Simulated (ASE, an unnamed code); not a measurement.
A thermal frame of MgSe (rock salt), cell Mg32Se32, started from the crystal [in the CHGNet run: it stayed crystalline; mean temperature 310 K (target 300 K); density 4.03 g/cm³, volume +5 % from the start crystal's], from MD with the machine-learned potential CHGNet 0.3.0 in ASE at 300 K. All values below come from PBE, large-core Se (plane waves, PAW; the unnamed code).

| Quantity | Result |
|---|---|
| plane-wave cutoff | 420 eV |
| k-points | Γ only |
| Fermi-Dirac width | 0.026 eV |
| spin | not polarised; no spin-orbit coupling |

A check of the k-sampling: on the last frame of the same run a denser mesh moved the PBE, large-core Se forces by 0.029 eV/Å rms, the static pressure by -0.34 GPa and the free energy by -30 meV/atom. Warnings of the run: datasets by core. CHGNet's forces on these frames are only 0.78 times the DFT ones, so the atoms are displaced more than DFT's own dynamics would at this temperature.

```xyz
64
Lattice="11.0825 0.0000 0.0000 0.0000 11.0825 0.0000 0.0000 0.0000 11.0825" Properties=species:S:1:pos:R:3:forces:R:3 pbc="T T T"
Mg   -0.2485   -0.1647   -0.2642   0.011   0.985   0.633
Se    2.4987   -0.1745    0.0427   0.513   0.705  -0.529
Mg   -0.3646    2.9547    2.6874   0.137  -0.611   0.147
Se    2.7065    2.6284    2.8251   0.005   0.284  -0.007
Mg    2.3234   -0.1190    2.6988   0.330   0.322  -0.037
Se   -0.2727    0.1936    2.6059   0.118  -0.457   0.120
Mg    2.6357    2.7055    0.2791  -0.284  -0.039  -0.966
Se   -0.1951    2.6691    0.0408   0.320   0.494  -0.619
Mg   -0.1253   -0.1878    5.3562  -0.664   0.833  -0.024
Se    2.4225    0.0294    5.5239   0.745   0.352  -0.014
Mg   -0.2231    2.7214    8.2377  -0.146   0.078   0.057
Se    2.5046    2.7976    8.3835   0.227  -0.008  -0.312
Mg    2.7337    0.0927    8.3052  -0.424  -0.212   0.165
Se   -0.1958   -0.0289    8.2572   0.110   0.110  -0.376
Mg    2.5936    2.7650    5.5070  -0.383   0.260   0.349
Se   -0.2947    2.7823    5.4747   0.476   0.043   0.058
Mg    0.1721    5.5989   -0.0660  -0.490  -0.404  -0.016
Se    2.8366    5.5207   -0.1512  -0.710  -0.047   0.265
Mg   -0.0663    8.4356    2.7457  -0.760  -0.013  -0.209
Se    2.4928    8.3233    2.7712   0.350  -0.269  -0.347
Mg    2.5199    5.2665    2.7248   0.019   0.439   0.038
Se   -0.1984    5.5062    2.7048   0.570   0.413  -0.307
Mg    2.6524    8.2081    0.1320   0.127   0.147  -0.563
Se   -0.1025    8.3722   -0.1236  -0.071  -0.643   0.069
Mg   -0.1646    5.4047    5.5144  -0.262   0.185  -0.212
Se    2.5310    5.5700    5.4854   0.252  -0.187  -0.093
Mg   -0.1461    8.3870    8.2096   0.416  -0.082  -0.201
Se    2.7189    8.3503    8.1555  -0.202   0.252   0.028
Mg    2.5682    5.7688    8.2283   0.252  -0.362  -0.071
Se   -0.2497    5.6518    8.1817   0.204   0.084   0.263
Mg    2.4786    8.4427    5.2935   0.331  -0.386   1.042
Se   -0.1853    8.3569    5.3799  -0.105  -0.453   0.612
Mg    5.2747    0.1780   -0.0001   0.101  -0.368  -0.154
Se    7.9852    0.1929    0.0015   0.331  -0.599  -0.470
Mg    5.3936    2.9041    2.7390   0.124  -0.199  -0.142
Se    8.0944    2.9142    2.5938  -0.571   0.165   0.216
Mg    7.9870    0.1205    2.5831   0.239  -0.184   0.296
Se    5.2687   -0.0366    2.6239  -0.021   0.586   0.598
Mg    8.0724    3.0411   -0.1155   0.511  -0.602  -0.154
Se    5.4648    2.9212   -0.2084  -0.708  -0.297   0.497
Mg    5.1204    0.1517    5.5322   0.395  -0.249  -0.337
Se    8.2897    0.2724    5.3085  -0.593  -0.556   0.061
Mg    5.2760    2.8098    8.1921   0.114   0.234   0.131
Se    8.0225    2.7956    8.1565   0.618   0.028   0.420
Mg    8.1318    0.1585    7.9902   0.241   0.795   0.172
Se    5.4429    0.0459    8.2449  -0.601   0.462  -0.180
Mg    7.9553    2.9826    5.5112   0.897   0.085  -0.128
Se    5.4237    2.9136    5.4707  -0.962  -0.655  -0.169
Mg    5.6530    5.5592    0.0505  -0.270   0.449  -0.607
Se    8.3589    5.6349   -0.2128  -0.305   0.611   0.162
Mg    5.3623    8.4779    2.7147   0.302  -0.398  -0.169
Se    8.3328    8.3198    2.8014  -0.488   0.304  -0.610
Mg    8.0826    5.6852    2.5614   0.159  -0.028   0.263
Se    5.2868    5.6076    2.6367  -0.088   0.107   0.415
Mg    8.3436    8.5291   -0.2545  -0.586  -0.020   0.659
Se    5.2532    8.3232   -0.0355   0.783  -0.051  -0.108
Mg    5.2610    5.6099    5.4407   0.301   0.298   0.059
Se    8.1184    5.7070    5.3082   0.097  -0.045   0.438
Mg    5.5536    8.5274    8.1968  -1.150  -0.715   0.153
Se    8.0610    8.7193    8.1475   0.728  -1.136   0.311
Mg    8.1692    5.8508    8.1286  -0.097  -0.434  -0.215
Se    5.5802    5.4853    8.0735  -0.527   0.632   0.374
Mg    8.0881    8.6157    5.5071  -0.009  -0.248  -0.687
Se    5.3237    8.4195    5.4145   0.023   0.212  -0.037
```

* **free energy on this k-sampling (the code's own zero, frozen cores included)**: -144138.2 eV
* **static pressure (no kinetic part)**: 0.42 GPa
* **rms force component**: 0.414 eV/Å
* **largest force**: 1.38 eV/Å on atom 60
* **Kohn-Sham gap at the supercell's Γ point**: 1.60 eV
